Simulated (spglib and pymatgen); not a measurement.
Simulated powder pattern, Fe Kα, λ = 1.93735 Å (kinematic, ideal powder, no thermal factors, no anomalous dispersion; the 14 strongest lines at most, above 1 %, up to 2θ = 90°):

```csv
2θ (°),I/Imax (%)
29.89,32
30.26,27
37.40,24
40.89,22
43.73,17
44.60,37
45.39,100
47.65,37
53.37,16
56.60,51
73.08,19
77.63,22
88.62,10.0
89.17,11
```

Problem. Pick the candidate that matches the pattern.
A. Er2Si4Mo3, P2₁/c (No. 14), a = 6.8117 Å, b = 6.8762 Å, c = 6.6923 Å, α = γ = 90.00°, β = 108.81°
B. LaSi2Ru3, P6/mmm (No. 191), a = b = 5.7993 Å, c = 3.4923 Å, α = β = 90.00°, γ = 120.00°
C. Er2Co3Si5, Ibam (No. 72), a = 9.3866 Å, b = 11.2028 Å, c = 5.4722 Å, α = β = γ = 90.00°
D. Er2Si5Ru3, Ibam (No. 72), a = 9.5450 Å, b = 12.0852 Å, c = 5.5467 Å, α = β = γ = 90.00°

Solution. D, Er2Si5Ru3, Ibam (No. 72), a = 9.5450 Å, b = 12.0852 Å, c = 5.5467 Å, α = β = γ = 90.00°

Other candidates: LaSi2Ru3, DFT-relaxed, Materials Project mp-569482; Er2Co3Si5, DFT-relaxed, Materials Project mp-1190062; Er2Si4Mo3, DFT-relaxed, Materials Project mp-1106326.

Coordinates from mp-8808 of the Materials Project (computed, not measured). Analysis: spglib and pymatgen, 0.01 Å.
